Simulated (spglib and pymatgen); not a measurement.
## Pr₂Si₃Pd structure problem

Space group P6₃/mmc (No. 194); a = b = 8.289 Å, c = 8.606 Å, α = β = 90.00°, γ = 120.00°

```tsv
atom	site	symmetry	x	y	z
Pr	6h	mm2	0.5021	0.0043	0.2500
Pr	2b	-6m2	0.0000	0.0000	0.2500
Si	12k	.m.	0.3314	0.1657	0.0026
Pd	4f	3m.	0.3333	0.6667	0.0079
```

Which reflections appear in the electron diffraction pattern down [210]?

one of each Friedel pair, out to 0.76 1/Å (kinematic intensities, thin crystal, no double diffraction; above 0.5 % of the strongest):

```json
[
 {"hkl": "002", "g (1/Å)": "0.232", "d (Å)": "4.303", "I (%)": "0.5"},
 {"hkl": "1 -2 0", "g (1/Å)": "0.241", "d (Å)": "4.144", "I (%)": "1.1"},
 {"hkl": "1 -2 2", "g (1/Å)": "0.335", "d (Å)": "2.985", "I (%)": "1.2"},
 {"hkl": "1 -2 -2", "g (1/Å)": "0.335", "d (Å)": "2.985", "I (%)": "1.2"},
 {"hkl": "004", "g (1/Å)": "0.465", "d (Å)": "2.152", "I (%)": "100"},
 {"hkl": "2 -4 0", "g (1/Å)": "0.483", "d (Å)": "2.072", "I (%)": "94"},
 {"hkl": "1 -2 4", "g (1/Å)": "0.524", "d (Å)": "1.910", "I (%)": "1.1"},
 {"hkl": "1 -2 -4", "g (1/Å)": "0.524", "d (Å)": "1.910", "I (%)": "1.1"},
 {"hkl": "2 -4 4", "g (1/Å)": "0.670", "d (Å)": "1.493", "I (%)": "46"},
 {"hkl": "2 -4 -4", "g (1/Å)": "0.670", "d (Å)": "1.493", "I (%)": "46"},
 {"hkl": "3 -6 0", "g (1/Å)": "0.724", "d (Å)": "1.381", "I (%)": "0.8"},
 {"hkl": "1 -2 6", "g (1/Å)": "0.738", "d (Å)": "1.356", "I (%)": "0.6"},
 {"hkl": "1 -2 -6", "g (1/Å)": "0.738", "d (Å)": "1.356", "I (%)": "0.6"},
 {"hkl": "3 -6 2", "g (1/Å)": "0.760", "d (Å)": "1.315", "I (%)": "0.7"},
 {"hkl": "3 -6 -2", "g (1/Å)": "0.760", "d (Å)": "1.315", "I (%)": "0.7"}
]
```

Coordinates from mp-1209411 of the Materials Project (computed, not measured). Worked out with spglib and pymatgen to 0.01 Å.
